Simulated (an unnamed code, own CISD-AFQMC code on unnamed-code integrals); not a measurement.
CHN2, SMILES `N#C[NH+]` (lower triplet) (charge 1, multiplicity 3). This triplet lies 1.19 eV below the relaxed singlet at the level B3LYP/cc-pVTZ // PBE0-D3(BJ)/def2-TZVP (unnamed code).

Cartesian coordinates (Å):
```xyz
4

N      1.7773     0.1806     0.2118
C      0.5087     0.0517     0.0607
N     -0.6403    -0.0650    -0.0761
H     -1.6458    -0.1674    -0.1964
```
Charge +1, spin multiplicity 3.

Frozen-core correlation energies in cc-pVDZ at a geometry from PBE0-D3(BJ)/def2-TZVP, on an HF energy of -146.97354 Ha (<S^2> = 2.28). Wave-function levels are from the unnamed code, the walk from an own CISD-AFQMC code on the unnamed code integrals (time step 0.005/Ha, trial state from CCSD amplitudes, largest double 0.08).

```
level     correlation energy (mHa)
--------  ------------------------
MP2                         -340.6
CCSD                        -384.3
CCSD(T)                     -398.9
CCSDT(Q)                    -402.3
```

Question: What correlation energy does phaseless AFQMC give, and where does it lie among these levels?

Answer: -401.1 ± 0.4 mHa (one standard error). AFQMC minus each level: MP2 -60.5 mHa, CCSD -16.8 mHa, CCSD(T) -2.2 mHa, CCSDT(Q) +1.2 mHa. The trial state is poor here (a large double or spin contamination), so the constraint can bias the walk beyond its error bar.
